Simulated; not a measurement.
H$_{4}$O$_{4}$Zr (SMILES [OH][Zr]([OH])([OH])[OH]), singlet, geometry from GFN2-xTB (such geometries of metal compounds can be far from the true shape) (all electrons, no relativity). Base run: HF/3-21G run with an electronic-structure code.

Input for the program:
Input for the program:
```yaml
crystal:
  periodic: [false, false, false]
  atoms:
    - {symbol: Zr, position_ang: [-0.00000000, -0.00000000, 0.00000000]}
    - {symbol: O, position_ang: [1.49781484, -0.63284109, -0.96548541]}
    - {symbol: H, position_ang: [2.39183933, -0.49139862, -0.62499153]}
    - {symbol: O, position_ang: [0.63401573, 0.49374622, 1.71182298]}
    - {symbol: H, position_ang: [0.34326128, 1.32148020, 2.11868926]}
    - {symbol: O, position_ang: [-0.84944259, 1.52865003, -0.71956625]}
    - {symbol: H, position_ang: [-1.70113362, 1.44569663, -1.17008037]}
    - {symbol: O, position_ang: [-1.28238799, -1.38955517, -0.02677132]}
    - {symbol: H, position_ang: [-1.03396699, -2.27577821, -0.32361737]}
basis:
  gaussian:
    orbitals: 3-21G.json
hamiltonian:
  xc: hf
```
The basis file holds 3-21G in the JSON format of the Basis Set Exchange.

Variants of this job, named by their change:

```json
[
 {"change": "base", "ΔE vs base (mEh)": "0.000"},
 {"change": "nuclear_model = gaussian", "ΔE vs base (mEh)": "___"},
 {"change": "lower_state_search = full", "ΔE vs base (mEh)": "0.000"},
 {"change": "lower_state_search = off", "ΔE vs base (mEh)": "0.000"},
 {"change": "point_charge = charge:-1.0 position_ang:5.2573, -1.6653, -0.2514", "ΔE vs base (mEh)": "-9.876"},
 {"change": "forces = on", "ΔE vs base (mEh)": "0.000"},
 {"change": "accuracy = high", "ΔE vs base (mEh)": "-0.025"},
 {"change": "lower_state_search = light", "ΔE vs base (mEh)": "0.000"},
 {"change": "point_charge = charge:1.0 position_ang:-0.8291, -5.3725, -0.9619", "ΔE vs base (mEh)": "5.799"}
]
```

**Question.** What belongs in the gaps?

**Answer.** 
- nuclear_model = gaussian, ΔE vs base (mEh): 18.609
